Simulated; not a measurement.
Consider O vacancy in NbInO4 (P2/c), charge state +2. All values below come from PBE, PAW (plane waves to 420 eV).

Cell of 96 host sites held at the relaxed PBE lattice; the Γ point alone; Fermi-Dirac width 0.01 eV, spin-restricted; finite-size errors left in. Energies are static. The charge state is imposed; whether it is stable for some Fermi level was not computed. Forms of the defect that were not tried may lie lower.

Image 5 of the converged band (a nearby O atom hops onto the vacant site), 0.31 eV above the start, with the true forces in eV/Å:

```xyz
95
Lattice="9.792 0.000 -0.016 0.000 11.749 0.000 -0.173 0.000 10.399" Properties=species:S:1:pos:R:3:forces:R:3 pbc="T T T"
Nb    -0.125     4.840     4.017    0.1205    0.0181   -0.2060
Nb    -0.284     4.711     8.961    0.0301    0.0158   -0.0327
Nb    -0.051    10.720     3.872    0.0003    0.0016   -0.0129
Nb    -0.113    10.696     9.075    0.0131    0.0037   -0.0088
Nb     4.775     4.844     3.840    0.0152   -0.0004    0.0099
Nb     4.727     4.831     9.072   -0.0182    0.0102   -0.0044
Nb     4.856    10.740     3.857   -0.0155    0.0173   -0.0080
Nb     4.820    10.765     9.087    0.0044    0.0016   -0.0187
Nb    -0.032     1.060     1.262   -0.0073   -0.0144    0.0023
Nb    -0.145     1.062     6.460   -0.0038   -0.0070    0.0005
Nb    -0.139     6.933     1.558   -0.0832   -0.0879    0.0609
Nb    -0.041     6.967     6.529   -0.0400   -0.0169   -0.0750
Nb     4.830     1.061     1.274   -0.0145   -0.0050   -0.0167
Nb     4.738     1.057     6.446    0.0323    0.0274    0.0145
Nb     4.914     6.913     1.278    0.0093    0.0094   -0.0060
Nb     4.824     6.934     6.459    0.0127   -0.0015    0.0020
In     2.351     1.885     3.854    0.0235   -0.0298    0.0033
In     2.271     1.863     9.034    0.0133    0.0143    0.0257
In     2.412     7.778     3.890   -0.0014   -0.0090   -0.0254
In     2.544     7.958     8.988   -0.0105    0.0118   -0.0311
In     7.252     1.856     3.821    0.0077    0.0059    0.0043
In     7.163     1.812     9.050   -0.0099    0.0168   -0.0187
In     7.195     7.856     3.952   -0.0299    0.0316    0.0098
In     7.218     7.750     9.081    0.0100   -0.0067   -0.0086
In     2.405     3.994     1.220   -0.0448    0.0315    0.0737
In     2.349     4.018     6.485    0.0152   -0.0190   -0.0069
In     2.429     9.898     1.288   -0.0051   -0.0154   -0.0112
In     2.351     9.962     6.435   -0.0086   -0.0150   -0.0218
In     7.323     4.007     1.230   -0.0127   -0.0231    0.0098
In     7.090     3.941     6.415    0.0837    0.0681   -0.0517
In     7.349     9.892     1.268   -0.0014    0.0074    0.0001
In     7.256     9.925     6.509    0.0050   -0.0019    0.0096
O      1.209     2.266     2.037    0.0147   -0.0380    0.0091
O      1.114     2.259     7.235    0.0029    0.0190    0.0233
O      1.193     8.156     2.098    0.0351   -0.1124   -0.0935
O      1.202     8.137     7.302   -0.0108   -0.0226   -0.0184
O      6.123     2.239     2.015    0.0129    0.0076   -0.0028
O      6.010     2.226     7.251    0.0094    0.0292   -0.0283
O      6.151     8.116     2.053   -0.0401    0.0189   -0.0064
O      6.072     8.107     7.260   -0.0096   -0.0056    0.0012
O      3.526     3.674     3.051    0.0280   -0.0265    0.0148
O      3.489     3.644     8.287    0.0075   -0.0007    0.0031
O      3.589     9.545     3.100   -0.0219   -0.0153   -0.0150
O      3.560     9.624     8.206   -0.0020    0.0114   -0.0127
O      8.492     3.741     3.035    0.0091   -0.0019   -0.0062
O      8.317     3.543     8.194    0.0037    0.0091   -0.0099
O      8.480     9.509     3.087   -0.0090    0.0175   -0.0048
O      8.416     9.519     8.287   -0.0059    0.0009    0.0162
O      3.598     2.234     0.454    0.0029    0.0141    0.0247
O      3.509     2.263     5.662    0.0053   -0.0050    0.0032
O      3.584     8.081     0.507   -0.0075   -0.0024   -0.0320
O      3.541     8.110     5.708    0.0019    0.0054   -0.0044
O      8.521     2.262     0.442    0.0096    0.0302   -0.0144
O      8.406     2.236     5.626   -0.0009   -0.0141    0.0067
O      8.577     8.067     0.458   -0.0456   -0.0054    0.0266
O      8.451     8.075     5.736   -0.0128    0.0367    0.0036
O      1.185     3.675     4.648    0.0227   -0.0330   -0.0047
O      1.075     3.702     9.801    0.0251    0.0743    0.0374
O      1.188     9.523     4.669   -0.0016   -0.0095   -0.0293
O      1.136     9.454     9.849   -0.0076    0.0103   -0.0166
O      6.056     3.639     4.571    0.0125    0.0123   -0.0081
O      6.021     3.669     9.833    0.0217    0.0258    0.0084
O      6.086     9.560     4.707   -0.0126    0.0170    0.0159
O      6.021     9.520     9.859   -0.0056    0.0084   -0.0041
O      0.931     5.288     7.503    0.0265   -0.0027   -0.0074
O      1.016    11.176     2.268   -0.0079   -0.0250   -0.0127
O      0.931    11.169     7.470   -0.0029   -0.0021   -0.0094
O      5.894     5.281     2.213    0.0028   -0.0003   -0.0221
O      5.808     5.287     7.449   -0.0040   -0.0147   -0.0019
O      5.915    11.162     2.259   -0.0077    0.0030   -0.0034
O      5.855    11.199     7.474   -0.0023    0.0141    0.0068
O      3.794     0.628     2.881    0.0004   -0.0071   -0.0022
O      3.713     0.624     8.066    0.0095    0.0142    0.0063
O      3.816     6.501     2.897    0.0052   -0.0120   -0.0102
O      3.722     6.483     8.084    0.0055   -0.0042    0.0029
O      8.695     0.614     2.854   -0.0001    0.0066   -0.0072
O      8.610     0.584     8.061   -0.0028    0.0038   -0.0004
O      8.630     6.534     3.037   -0.1223    0.0956   -0.0018
O      8.718     6.500     8.167   -0.0235   -0.0199   -0.0378
O      3.821     5.293     0.259   -0.0650    0.0131   -0.0096
O      3.761     5.273     5.474    0.0013   -0.0059   -0.0103
O      3.860    11.149     0.292   -0.0046    0.0061   -0.0004
O      3.765    11.189     5.472   -0.0100    0.0071   -0.0032
O      8.881     5.383     0.197    0.1752    0.0706    0.0133
O      8.648     5.197     5.561    0.1170    0.0248   -0.1358
O      8.762    11.145     0.269   -0.0029    0.0035   -0.0006
O      8.664    11.150     5.470   -0.0049    0.0051    0.0102
O      0.956     0.612     4.857    0.0002   -0.0023    0.0036
O      0.884     0.595    10.057   -0.0018    0.0102   -0.0128
O      0.948     6.481     4.871    0.0372    0.0300   -0.0166
O      0.841     5.416    12.425   -0.2339   -0.3100    0.7128
O      5.847     0.620     4.840   -0.0039    0.0047   -0.0034
O      5.769     0.605    10.058    0.0024    0.0123   -0.0023
O      5.868     6.472     4.856   -0.0076   -0.0050    0.0052
O      5.777     6.494    10.056    0.0038   -0.0087    0.0060
```
